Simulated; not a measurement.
GePt: one structure

A model phase of GePt is cubic.

Simulated powder pattern, Fe Kα, λ = 1.93735 Å (kinematic, ideal powder, no thermal factors, no anomalous dispersion; the 18 strongest lines at most, above 1 %, up to 2θ = 90°):

```csv
2θ (°),I/Imax (%)
37.56,39
43.64,100
63.43,70
76.11,18
80.15,25
```

Question: What lattice and cell parameters give these lines?

Answer: With 1/d² = (h² + k² + l²)/a², the values of sin²θ stand in the ratios 3 : 4 : 8 : 11 : 12. Centring F, a = b = c = 5.2121 Å, α = β = γ = 90.00°. Lines: 37.56° (111), 43.64° (200), 63.43° (220), 76.11° (311), 80.15° (222). The structure behind the pattern has space group Fm-3m (No. 225); the lines alone need not fix it.

The structure was relaxed: PBE, not spin-polarised, no dispersion term. The cell is a decorated prototype, which may or may not be a known phase. Worked out with spglib and pymatgen to 0.01 Å.
